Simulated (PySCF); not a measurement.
Gas-phase reaction: 4 SnF3 + H2 ⇌ 3 SnF4 + SnH2

Computed with PySCF and rigid-rotor harmonic-oscillator thermochemistry at 1 bar. † marks an energy on the PBE0/def2-TZVP geometry and frequencies. CCSD(T) freezes the core. Open shells (unrestricted): SnF3 (multiplicity 2); the rest are closed-shell singlets. B3LYP is the form with VWN-RPA correlation. Sn: scalar-relativistic def2 core potential, no spin-orbit coupling. SnF3, SnH2: computed as isolated molecules; such fragments, hydroxides, amides, oligomers or adducts are transient or little studied in the gas. CCSD(T) isn't extrapolated to the basis-set limit; its ΔH°(298 K) is -209.5 kJ in def2-SVP and -207.9 kJ in def2-TZVPP. The harmonic model lacks anharmonicity and excited electronic states, which grow with temperature; levels with a mode under 35 cm⁻¹ are left out.

ΔH° and ΔS° at 298 K: B3LYP/def2-TZVP† -108 kJ, -191 J/K; BLYP/def2-TZVP† -59 kJ, -191 J/K; CCSD(T)/def2-SVP† -210 kJ, -191 J/K; CCSD(T)/def2-TZVPP† -208 kJ, -191 J/K; M06-2X/def2-TZVP† -120 kJ, -191 J/K.

Q: With the heat capacities included, give log10 K (1 bar) at 1000, 1400, 1600, 1800, 2500 K from B3LYP/def2-TZVP†, BLYP/def2-TZVP†, CCSD(T)/def2-SVP†, CCSD(T)/def2-TZVPP†, M06-2X/def2-TZVP†.

A: 
| T (K) | B3LYP/def2-TZVP† | BLYP/def2-TZVP† | CCSD(T)/def2-SVP† | CCSD(T)/def2-TZVPP† | M06-2X/def2-TZVP† |
|---|---|---|---|---|---|
| 1000 | -4.4 | -6.9 | 0.9 | 0.8 | -3.8 |
| 1400 | -5.9 | -7.8 | -2.1 | -2.2 | -5.5 |
| 1600 | -6.4 | -8.0 | -3.1 | -3.1 | -6.0 |
| 1800 | -6.7 | -8.2 | -3.8 | -3.8 | -6.4 |
| 2500 | -7.5 | -8.5 | -5.4 | -5.4 | -7.2 |
